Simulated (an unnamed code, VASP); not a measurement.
## Cross-check of Hf2NCl2 (Hf2NCl2 MXene bilayer, AB) between VASP and the unnamed code

One calculation is typed for both programs; each brings its own data sets. How far apart do they land? Of the first pair: The structure shown is the start of the unnamed-code relaxation below; VASP solves that cell, so the two are compared at the walk's first step.

Program: the unnamed code. Level of theory: plane waves, with VASP 6.6.1 beside it; PBEsol with D3(BJ). Results are calculated unless marked as measured.

### Step 1. The starting structure

The cell holds 10 atoms: 4 Cl, 4 Hf and 2 N. Its edges and angles: a = 3.217 Å, b = 3.218 Å, c = 61.826 Å, α = 90.0°, β = 90.0°, γ = 120.0°. Vacuum lies along c.

### Step 2. The unnamed code: relaxation, PBEsol with D3(BJ)

The unnamed code runs on its default PAW (the set named soft_2) files.

The two programs are compared at the cell with which this relaxation starts, whose forces are those of its first step.

Input file input.yaml:

```yaml
crystal:
  lattice:
    - [3.2175, 0.0, 0.0]
    - [-1.60875, 2.7864367367, 0.0]
    - [0.0, 0.0, 61.8260622582]
  atoms:
    - { symbol: Cl, position: [0.3333333333, 0.6666666667, 0.3752462821] }
    - { symbol: Hf, position: [0.6666666667, 0.3333333333, 0.4045539191], spin: 1.0 }
    - { symbol: "N", position: [0.0, 0.0, 0.4250879743] }
    - { symbol: Hf, position: [0.3333333333, 0.6666666667, 0.4456220295], spin: 1.0 }
    - { symbol: Cl, position: [0.6666666667, 0.3333333333, 0.4749296665] }
    - { symbol: Cl, position: [0.6666666667, 0.3333333333, 0.5250703335] }
    - { symbol: Hf, position: [0.0, 0.0, 0.5543779705], spin: -1.0 }
    - { symbol: "N", position: [0.3333333333, 0.6666666667, 0.5749120257] }
    - { symbol: Hf, position: [0.6666666667, 0.3333333333, 0.5954460809], spin: -1.0 }
    - { symbol: Cl, position: [0.0, 0.0, 0.6247537179] }
  periodic: [true, true, false]
magnetization:
  spin_polarized: true
kpoints:
  mp_grid: { grid: [12, 12, 1] }
hamiltonian:
  xc: pbesol
  dispersion: d3bj
scf:
  occupations: { method: fermi_dirac, width: 0.05 }
  convergence: { dr2_threshold: 1.0e-09 }
relax:
  f_tol: 0.004
  max_steps: 90
  cell: {}
output:
  write_potential: true
  write_density: true
  volumetric_format: npy
```

Started as:

```bash
$ dft run input.yaml --threads 4 --pin off --max-ram 12288MiB --backend cpu --events-out ev --progress --plain --runs-dir out
```

Numbers of over 12 decimals in the logs are rounded to 6 here.

Log:

```text
Warning: relax.cell: scf.convergence.dr2_threshold = 1e-9 eV is looser than the 1.54682715564e-10 eV advised for a relaxation that steers and ends on the stress (1e-10 eV for each atom of the cell: 10, times the square of relax.cell.stress_2d_tol = 0.05 N/m over 25.4 Å (the atoms' height at the walk's start and 5 Å past either face), 1.966e-2 GPa, over a crystal's default 0.05). What an SCF threshold leaves in a stress goes as its square root, and in the free energy as the threshold itself, and one threshold admits the most on a small cell: [figures from the program's tests cut] Set scf.convergence.dr2_threshold to 1.54682715564e-10 eV or tighter. [rest of the remark cut]
Engine: dft, aarch64-unknown-linux-gnu
Pseudopotentials: kind: paw
Pseudopotential: Cl, paw, valence charge 7, recommended cutoff 420 eV (normal), Cl.paw
Pseudopotential: Hf, paw, valence charge 26, recommended cutoff 420 eV (normal), Hf.paw
Pseudopotential: N, paw, valence charge 5, recommended cutoff 420 eV (normal), N.paw
Functional definition: PBEsol
  exchange = pbesol_x
  correlation = pbesol_c
Crystal: 10 atoms, lattice volume = 554.293 Å³
Basis set: ecut = 420 eV, 11043 PW (Γ), exchange–correlation on 48×48×864 points (8 copies of the dense FFT grid, shifted against one another)
Bands: 88, of which v1, the nominal top of the filled ones, is band 71 counted from 1 (70 counted from 0)
Symmetry: 6 space group operations
Space group: P3m1 (ITA 156), of the structure as read, at distance tolerance 8.2e-5 Å
Magnetic group: BNS 164.87 (UNI 1317), of the structure as read, at distance tolerance 8.2e-5 Å
k-points: 19 of 144 (time reversal used)
Non-local potential: Cl, projectors of the file, l = 0: 2, l = 1: 2, l = 2: 2
Non-local potential: Hf, projectors of the file, l = 0: 3, l = 1: 2, l = 2: 2, l = 3: 3
Non-local potential: N, projectors of the file, l = 0: 2, l = 1: 2, l = 2: 1
PAW form: soft (Blöchl's): semilocal exchange-correlation on the pseudo side does not see the compensation charge
PAW frozen core: Cl, regenerated for the run's functional, and the local potential with it (the file was generated under x = pbe(κ = 0.804, μ = 0.219515), c = pbe(β = 0.066725))
PAW frozen core: Hf, regenerated for the run's functional, and the local potential with it (the file was generated under x = pbe(κ = 0.804, μ = 0.219515), c = pbe(β = 0.066725))
PAW frozen core: N, regenerated for the run's functional, and the local potential with it (the file was generated under x = pbe(κ = 0.804, μ = 0.219515), c = pbe(β = 0.066725))
PAW one-centre angular grid: Cl, 110 points (default); XC on 64 Gauss nodes
PAW one-centre angular grid: Hf, 590 points (default); XC on 64 Gauss nodes
PAW one-centre angular grid: N, 110 points (default); XC on 64 Gauss nodes
Initial density: superposition of atomic densities (neutral atoms: chi_scale 0, normalization atom)
Starting moments: Σ|m| = 4 μB on 4 of 10 sites
Starting magnetic order: antiferromagnet; an inversion exchanges its spin sublattices: spin-degenerate at every k-point
Initial wavefunctions: pseudopotential atomic-orbital guess
Functional: x = pbesol(κ = 0.804, μ = 0.123457), c = pbesol(β = 0.046)
SCF iter   1: F=—  HF=-67416.289436 eV  |F-HF|=—  |Δ(HF+E_count)|=         —  Δρ=2.43e-2 (↑2.43e-2 ↓2.43e-2)  dr2=2.70e1  dr2_m=2.41e-1  M=-0.000 μB ∫|m|=1.502 μB  β_m=0.30  ethr=3.10e-3  ⟨swp⟩=10.3  Hψ=19667  notcnv=0  defer=138
Mixer restart at iter 1: flushing history
preconditioner: auto → LDOS  [metal: Δε(μ)=0.059 eV  Ē_g=17.164 eV  σ=0.050 eV  W_gap=0.29  n_scr=42 (ndim 8)  ℏωp=18.3 eV  f_vac=0.700  D(μ)=5.02/eV (n_scr^D=24)]
spin=Collinear: LDOS preconditioning applied to the charge; magnetization (m = ρ↑ − ρ↓) channel mixes plain (no charge-response kernel on spin).
SCF iter   2: F=—  HF=-67414.041416 eV  |F-HF|=—  |Δ(HF+E_count)|=    2.25e0  Δρ=1.85e-2 (↑1.84e-2 ↓1.85e-2)  dr2=1.55e1  dr2_m=1.62e-1  M=-0.000 μB ∫|m|=1.161 μB  β_m=0.65  ethr=3.10e-3  ⟨swp⟩=3.1  Hψ=4979  notcnv=0  defer=270
SCF iter   3: F=—  HF=-67411.432305 eV  |F-HF|=—  |Δ(HF+E_count)|=    2.61e0  Δρ=3.67e-3 (↑3.62e-3 ↓3.67e-3)  dr2=2.16e-1  dr2_m=4.45e-3  M=0.001 μB ∫|m|=0.262 μB  β_m=0.66  ethr=3.10e-3  ⟨swp⟩=4.5  Hψ=8172  notcnv=0  defer=278
[...]
SCF converged after 9 iterations
an eigenvalue changed by more than its tolerance at an iteration that met the thresholds in force, so the SCF went on 2 times, its first undamped step at iteration 5: the last check found none over its tolerance
Magnetization: -0.0000 μB (71.0000 up, 71.0000 down)
Absolute magnetization: 0.0000 μB (∫|ρ↑−ρ↓|, with the PAW one-centre terms)
Spin contamination: 0.0000 ħ² per cell (⟨S²⟩ above its minimum at these occupations)
Per-site moments (μB) at R_I (Å): [(-1.6760605768549528e-9, 1.072494), (-2.3781791555229393e-8, 0.914688), (2.2414634916064844e-8, 0.914688), (-2.0653561352403243e-8, 0.914946), (-2.9450247970615965e-9, 1.069918), (3.026713164176018e-9, 1.069918), (2.0580696068158693e-8, 0.914946), (-2.2913817777122435e-8, 0.914688), (2.37632720219709e-8, 0.914688), (1.655508222637156e-9, 1.072494)]
Free energy (F): -67411.859263 eV
Harris-Foulkes:  -67411.859263 eV  (|F-HF|=1.28e-9)
Internal energy: -67411.828868 eV  (E = F + TS)
E sigma→0 (E₀):  -67411.844066 eV
Entropy (-TS):   -0.030395 eV (-3.040 meV/atom)
Fermi energy:    -3.388996 eV
--- Per-component energies (eV) ---
  E_band       = -2897.642273
  E_kinetic    = 2619.597895
  E_local      = -1930498.341547  (includes V_loc(G=0)·N_el)
  E_nonlocal   = -4746.964597
  E_hartree    = 962891.584457
  E_xc         = -1740.749273
  E_vxc        = -1711.679076  (∫ρ·V_xc dr)
  E_paw        = -30039.461790  (= ΣΔE_a)
  E_vpaw       = 5656.560717  (= ΣTr[D̂ρ^β])
  E_aug_tail   = 0.000553  (compensation charges beyond the density's cutoff)
  E_ewald      = 934099.831877
  E_disp       = -2.700736  (pairwise vdW)
  E_core_change = 5.374292  (= ΣΔE_core)
  E_smearing   = -0.030395  (= −TS)
  E_closure    = 0.000000  (closes the sum)
  Σ components = -67411.859263   (vs F -67411.859263, Δ=0.00e0)
--- Forces (eV/Å), atoms counted from 1 ---
  atom   1  Cl     0.00000000     0.00000000     0.00012885
  atom   2  Hf     0.00000000    -0.00000000     0.00004562
  atom   3  N      0.00000000     0.00000000    -0.00003852
  atom   4  Hf     0.00000000     0.00000000     0.00000398
  atom   5  Cl    -0.00000000    -0.00000000    -0.00007873
  atom   6  Cl    -0.00000000     0.00000000     0.00007880
  atom   7  Hf     0.00000000    -0.00000000    -0.00000471
  atom   8  N      0.00000000    -0.00000000     0.00003834
  atom   9  Hf     0.00000000     0.00000000    -0.00004498
  atom  10  Cl     0.00000000    -0.00000000    -0.00012922
  max |Σ_I F_I| component: 5.59e-7 eV/Å
--- 2D stress c σ (N/m, compression-positive) ---
        0.000347       0.000000       0.000000
        0.000000       0.000347      -0.000000
        0.000000      -0.000000       0.000000
  P = ½ c Tr σ = 0.0003 N/m
--- Band table (eV; the first three rows and the last of 38) ---
  k-point 0 ↑: bands = [... 67 lower, -7.5746, -4.0924, -4.0924, -4.0916, -4.0916, -3.0327, -2.9388, -2.6007, ... 13 higher]
  k-point 1 ↑: bands = [... 67 lower, -7.6880, -4.3958, -4.3842, -3.9214, -3.9186, -3.0057, -2.9250, -2.3068, ... 13 higher]
  k-point 2 ↑: bands = [... 67 lower, -7.9313, -5.0022, -4.9712, -3.4583, -3.4523, -3.0011, -2.9442, -2.1646, ... 13 higher]
  k-point 18 ↓: bands = [... 67 lower, -8.9070, -3.6322, -3.5614, -3.5614, -3.4704, -3.4265, -3.4265, -0.9943, ... 13 higher]
  the weakly bound empty levels are not read free of the cell's end (no_gap_told)
--- Relaxed structure (9 steps of the walk, 9 accepted, 2 SCFs on fresh bases) ---
  F+E_penalty+E_count = -67411.85926336 eV   max|allowed force component| = 1.292e-4 eV/Å   (the final SCF, on the basis selected at the relaxed cell)
  cell:  # Å, volume = 592.5747 Å³
    - [3.326752, 0, 0]
    - [-1.663376, 2.881052, 0]
    - [0, 0, 61.8260622582]
  atoms:
    - { symbol: Cl, position: [0.333333, 0.666667, 0.381151] }
    - { symbol: Hf, position: [0.666667, 0.333333, 0.409495] }
    - { symbol: N, position: [-1.6806971059592316e-17, -2.0291265821372442e-17, 0.427418] }
    - { symbol: Hf, position: [0.333333, 0.666667, 0.445361] }
    - { symbol: Cl, position: [0.666667, 0.333333, 0.473555] }
    - { symbol: Cl, position: [0.666667, 0.333333, 0.526445] }
    - { symbol: Hf, position: [-1.7656403502778228e-17, -2.1990130707744282e-17, 0.554639] }
    - { symbol: N, position: [0.333333, 0.666667, 0.572582] }
    - { symbol: Hf, position: [0.666667, 0.333333, 0.590505] }
    - { symbol: Cl, position: [-2.0188006405494826e-17, -2.7053336513177477e-17, 0.618849] }
```

The job ended after 13 min (4 threads of Arm Neoverse V2, shared host; peak memory 2.4 GiB).

(Continued in part 2 of 3.)

[Lines on the potential files, build, host, timing and source positions are cut from VASP's logs without a mark.]

[Logs are printed without paths, hosts, clocks, repeated set-up lines and the standing remarks that a program may print on its own settings, such as how far it seeks lower states.]

[Hosts, paths, dates, database ids (printed as entryN), source tags and the programs' standing remarks are cut or masked in the printed files.]

[VASP runs that did not converge can be left out without a line of their own.]
